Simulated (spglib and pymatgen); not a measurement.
Space group P4/mnc (No. 128); a = b = 10.4540 Å, c = 5.5859 Å, α = β = γ = 90.00°

```tsv
atom	site	symmetry	x	y	z
Sm	8h	m..	0.2357	0.0690	0.0000
Fe	8h	m..	0.3536	0.3765	0.0000
Fe	4d	2.22	0.0000	0.5000	0.2500
Si	8g	..2	0.1776	0.3224	0.2500
Si	4e	4..	0.0000	0.0000	0.2790
Si	8h	m..	0.4809	0.1790	0.0000
```

### Question
Decompose the zone-centre vibrations into irreducible representations and say which are IR or Raman active.

### Answer
Point group 4/mmm, 40 atoms in the primitive cell, 120 modes. Γ = 8A1g + 10A2g + 9B1g + 7B2g + 13Eg + 5A1u + 7A2u + 6B1u + 4B2u + 19Eu. Acoustic: A2u + Eu. IR active: 6A2u + 18Eu. Raman active: 8A1g + 9B1g + 7B2g + 13Eg. Silent: 10A2g + 5A1u + 6B1u + 4B2u. (Labels as in phonopy's character tables, standard setting.)

Structure: Materials Project mp-1200246, relaxed with DFT. By spglib and pymatgen, symprec 0.01 Å.
